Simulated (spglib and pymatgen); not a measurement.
Simulated powder pattern, Cu Kα1, λ = 1.54056 Å (kinematic, ideal powder, no thermal factors, no anomalous dispersion; the 14 strongest lines at most, above 1 %, up to 2θ = 90°):

| 2θ (°) | I/Imax (%) |
|---|---|
| 25.24 | 14 |
| 29.23 | 100 |
| 41.80 | 24 |
| 41.80 | 12 |
| 41.81 | 37 |
| 49.47 | 9.4 |
| 51.80 | 6.3 |
| 51.83 | 13 |
| 51.83 | 6.3 |
| 60.61 | 7.8 |
| 68.66 | 5.3 |
| 68.69 | 5.4 |
| 68.70 | 11 |
| 76.35 | 9.9 |

### Question
To which candidate does the pattern belong?
(A) Sr2SnS5, P2₁2₁2 (No. 18), a = 11.7787 Å, b = 15.8119 Å, c = 4.1039 Å, α = β = γ = 90.00°
(B) SrEu4Se5, C2/m (No. 12), a = 14.4678 Å, b = 4.3620 Å, c = 10.6826 Å, α = γ = 90.00°, β = 119.49°
(C) Sr4SeS3, C2/m (No. 12), a = 14.3184 Å, b = 4.3170 Å, c = 7.4816 Å, α = γ = 90.00°, β = 100.04°
(D) SrSe2O5, P-1 (No. 2), a = 6.9281 Å, b = 6.9795 Å, c = 10.8999 Å, α = 85.08°, β = 81.38°, γ = 79.63°

### Answer
C, Sr4SeS3, C2/m (No. 12), a = 14.3184 Å, b = 4.3170 Å, c = 7.4816 Å, α = γ = 90.00°, β = 100.04°

Other candidates: Sr2SnS5, DFT-relaxed, Materials Project mp-1218773; SrSe2O5, DFT-relaxed, Materials Project mp-28346; SrEu4Se5, DFT-relaxed, Materials Project mp-1218290.

Structure: Materials Project mp-1218371, relaxed with DFT. Analysis: spglib and pymatgen, 0.01 Å.
